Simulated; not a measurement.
Consider the formation energy of CsO2 (I4/mmm) from the elements. Reaction: Cs (bcc) + O2 (gas) → CsO2 (I4/mmm). The sign is products less reactants. The value is per atom of the solid.

CsO2 (I4/mmm), 6 atoms in the cell; this is a cell whose start was taken from, or built on, an entry of a structure database, and that this text hasn't matched to a measured one; metallic (partly filled levels) with PBE; spin state with PBE: parallel moments, net moment 2.0 μB a cell, k-point mesh 8×8×6 on the run's own vectors.
```
CELL_PARAMETERS angstrom
     -4.46933     0.00000     0.00000
      0.00000     0.00000    -4.47046
      0.00000    -7.38645     0.00000
ATOMIC_POSITIONS crystal
  Cs 0.00000 0.00000 0.00000
  Cs 0.50000 0.50000 0.50000
  O  0.99999 0.00000 0.59081
  O  0.00001 0.00000 0.40919
  O  0.49999 0.50000 0.90919
  O  0.50001 0.50000 0.09081
```

Cs (bcc, Im-3m), 1 atom in the cell, k-point mesh 14×14×14 on the run's own vectors. Conventional cell: a = 6.155 Å, b = 6.155 Å, c = 6.155 Å, α = 90.00°, β = 90.00°, γ = 90.00°.

An isolated O2 molecule (triplet) in a box of 11 × 11 × 13 Å.

All numbers come from an electronic-structure code, plane waves with PAW, the program's default PAW set, cutoff 420 eV, 500 eV for r2SCAN. The structures are at rest with PBE; other levels are single points on them. HSE06 runs on coarser k-point meshes, mended by the PBE difference between the two meshes. Some cells are metallic or hold partly filled levels, where a hybrid on a coarse mesh is less sure. Neutral cells; Fermi-Dirac smearing of at most 0.10 eV in the solids, energies taken to zero width. The lattices are those relaxed with PBE, so at other levels the solids can be strained, which adds to the spread. A dispersion term (D3(BJ), or D4 for r2SCAN) was computed beside these levels and is taken off wherever the name lacks it. The PAW files were made for PBE and serve at the other functionals too. Space groups of crystals are read within 0.01 Å. Nuclei at rest; no vibrational terms. Cells are local rest points, mostly with their start's symmetry. Spin-orbit coupling is left out. No search over spin orders was made beyond those shown. The state moves with the level: CsO2 (I4/mmm) is free of partly filled levels with HSE06 but metallic or partly filled with PBE. Where moments are parallel, another order may lie lower.

Q: Estimate the value that r2SCAN returns for this input.

A: -0.95 eV/atom, for Cs (bcc) + O2 (gas) → CsO2 (I4/mmm).

Q: How does the value move with the functional?

A: 
```csv
Functional,value (eV/atom),less r2SCAN
HSE06,-0.84,0.11
```

The levels shown span 0.11 eV/atom, from r2SCAN (-0.95) to HSE06 (-0.84).
